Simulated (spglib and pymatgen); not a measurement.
## TmSnGe structure problem

TmSnGe: orthorhombic, a = 4.1911 Å, b = 16.2257 Å, c = 4.0297 Å, α = 90.00°, β = 90.00°, γ = 90.00°.

Compute d for (3 -2 3) and (012) and their interplanar angle.

d(3 -2 3) = 0.961 Å, d(012) = 1.999 Å, angle between normals 45.9°; both lie in the zone [-7 -6 3].

Give the spacings of the planes (-2 1 2) and (1 0 -1) and the angle between them.

d(-2 1 2) = 1.447 Å, d(1 0 -1) = 2.905 Å, angle between normals 174.9°; both lie in the zone [-1 0 -1].

Compute d for (2 -1 2) and (3 -2 -1) and their interplanar angle.

d(2 -1 2) = 1.447 Å, d(3 -2 -1) = 1.303 Å, angle between normals 64.8°; both lie in the zone [5 8 -1].

Coordinates from mp-1025129 of the Materials Project (computed, not measured). Analysis: spglib and pymatgen, 0.01 Å.
